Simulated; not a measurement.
The lowest singlet and triplet of C2H4 (SMILES [CH]C); geometries from B3LYP-D3(BJ)/def2-TZVP, each state relaxed from the structure named, with no frequency check.
Singlet (charge 0, multiplicity 1):
```xyz
6

C      0.75921    -0.41551     0.04138
C     -0.55691     0.18062    -0.08390
H      1.48075     0.42277     0.10174
H     -0.64873     0.29310     1.03002
H     -1.36220    -0.49428    -0.37683
H     -0.68364     1.18774    -0.49980
```

A positive gap puts the triplet lower; no zero-point energy. U- takes an unrestricted singlet (broken symmetry where lower, unprojected). The triplet is unrestricted in single-reference levels.

Cores are frozen in the correlated methods.

The values were computed with an electronic-structure code (Gaussian orbitals). Values without a source in brackets are computed.

**Question.** One of these levels gives -0.448 eV for the gap E(singlet) − E(triplet), vertical, at the singlet's geometry. Which?
A. U-MP2/cc-pVTZ (spin-contaminated)
B. U-SVWN5/def2-TZVPP (spin-contaminated)
C. U-CCSD/cc-pVDZ (spin-contaminated)
D. U-B3LYP/def2-TZVPP (spin-contaminated)

**Answer.** C, U-CCSD/cc-pVDZ (spin-contaminated). The others give -0.583 (U-SVWN5/def2-TZVPP (spin-contaminated)), -0.647 (U-B3LYP/def2-TZVPP (spin-contaminated)), -0.377 (U-MP2/cc-pVTZ (spin-contaminated))

Doubts at one or more of the structures used: T1 above 0.05 (U-CCSD/cc-pVDZ (spin-contaminated)).

The program is an electronic-structure code.
